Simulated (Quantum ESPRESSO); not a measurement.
Cs₂NaScI₆, space group Fm-3m (No. 225):

```yaml
crystal:
  lattice:
    - [0.00000, 6.01303, 6.01303]
    - [6.01303, 0.00000, 6.01303]
    - [6.01303, 6.01303, 0.00000]
  atoms:
    - { symbol: Cs, position: [0.75000, 0.75000, 0.75000] }
    - { symbol: Cs, position: [0.25000, 0.25000, 0.25000] }
    - { symbol: Na, position: [0.50000, 0.50000, 0.50000] }
    - { symbol: Sc, position: [0.00000, 0.00000, 0.00000] }
    - { symbol: I, position: [0.75963, 0.24037, 0.24037] }
    - { symbol: I, position: [0.24037, 0.75963, 0.75963] }
    - { symbol: I, position: [0.24037, 0.75963, 0.24037] }
    - { symbol: I, position: [0.75963, 0.24037, 0.75963] }
    - { symbol: I, position: [0.24037, 0.24037, 0.75963] }
    - { symbol: I, position: [0.75963, 0.75963, 0.24037] }
```
The cell comes from the Materials Project (a computed structure). It is Cs2NaScI6 in Fm-3m; whether this form has been observed was not checked. Stability against distortions was not tested. The run has no spin polarisation.

```csv
site,Wyckoff letter,site symmetry
Cs,c,-43m
Na,b,m-3m
Sc,a,m-3m
I,e,4mm
```

Cores are frozen. I had no test against all-electron runs. Spin–orbit coupling is left out, a limit on I.

**Question.** Where does symmetry force the field gradient to vanish or to be axial, and what does PBE PAW (JTH datasets; density from pw.x of a modified build of Quantum ESPRESSO, gradients reconstructed from it by a script) give?

**Answer.** 
| site | by symmetry | Vzz (a.u.) | η_Q |
|---|---|---|---|
| Cs | vanishes (cubic site) | 0 | – |
| Na | vanishes (cubic site) | 0 | – |
| Sc | vanishes (cubic site) | 0 | – |
| I | axial, η = 0 (an axis of order 3 or more) | 2.272 | 0.00 |
